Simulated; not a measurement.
Subject: the energy of one form of Sr2TaNO3 over another. The value is E(A) − E(B), in meV per atom.

A: Sr2TaNO3 (I4mm), 7 atoms in the cell; this is a structure built by hand that this text hasn't matched to a measured one, k-point mesh 10×10×10 on the run's own vectors.
```
Sr2TaNO3
1.0
    0.00000    -3.99626     0.00000
    3.99626     0.00000     0.00000
   -1.99813     1.99813     6.61030
Ta O N Sr
1 3 1 2
Direct
  0.99055   0.99055   0.98109
  0.50656   0.00656   0.01312
  0.00656   0.50656   0.01312
  0.16060   0.16060   0.32120
  0.84611   0.84611   0.69222
  0.34167   0.34167   0.68335
  0.64796   0.64796   0.29591
```

B: Sr2TaNO3 (Immm), 7 atoms in the cell; this is a cell from a database of computed structures that this text hasn't matched to a measured one, k-point mesh 10×10×10 on the run's own vectors.
```xyz
7
Lattice="4.0352 0.0000 0.0000 0.0000 -4.0881 0.0000 -2.0176 2.0441 -6.3561" Properties=species:S:1:pos:R:3 pbc="T T T"
Sr     2.0176    -2.0441    -1.8434
Sr     0.0000     0.0000    -4.5128
Ta     0.0000     0.0000     0.0000
N      0.0000    -2.0441     0.0000
O      2.0176    -2.0441    -4.3115
O      0.0000     0.0000    -2.0446
O      2.0176     0.0000     0.0000
```

All numbers come from an electronic-structure code, plane waves with PAW, the program's default PAW set, cutoff 420 eV. The structures are at rest with PBE; other levels are single points on them. HSE06 runs on coarser k-point meshes, mended by the PBE difference between the two meshes. Neutral cells; Fermi-Dirac smearing of at most 0.05 eV in the solids, energies taken to zero width. The lattices are those relaxed with PBE, so at other levels the solids can be strained, which adds to the spread. A dispersion term (D3(BJ), or D4 for r2SCAN) was computed beside these levels and is taken off wherever the name lacks it. Static lattices, no vibrational contributions. No structure search was made; lower ones may exist. The runs are scalar-relativistic, without spin-orbit coupling.

**Question.** What is the computed value (PBE)?

**Answer.** 29 meV/atom for A less B, so Sr2TaNO3 (Immm) (B) lies lower.

**Question.** What do the other levels give, and how wide is the spread?

**Answer.** 
| Level | value (meV/atom) | less PBE |
|---|---|---|
| HSE06 | 26 | -3 |

The levels shown span 3 meV/atom, from HSE06 (26) to PBE (29).
